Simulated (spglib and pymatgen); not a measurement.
## Ba$_{2}$MnNbO$_{6}$ structure problem

Ba2MnNbO6: cubic, a = 8.2364 Å, b = 8.2364 Å, c = 8.2364 Å, α = 90.00°, β = 90.00°, γ = 90.00°.

### Question
Compute d for (0 2 -1) and (3 -2 1) and their interplanar angle.

### Answer
d(0 2 -1) = 3.683 Å, d(3 -2 1) = 2.201 Å, angle between normals 126.7°; both lie in the zone [0 -1 -2].

### Question
Compute d for (3 3 -2) and (-1 3 3) and their interplanar angle.

### Answer
d(3 3 -2) = 1.756 Å, d(-1 3 3) = 1.890 Å, angle between normals 90.0°; both lie in the zone [15 -7 12].

### Question
Give the spacings of the planes (-2 1 3) and (3 3 -1) and the angle between them.

### Answer
d(-2 1 3) = 2.201 Å, d(3 3 -1) = 1.890 Å, angle between normals 111.6°; both lie in the zone [-10 7 -9].

Coordinates from mp-1228414 of the Materials Project (computed, not measured). Analysis: spglib and pymatgen, 0.01 Å.
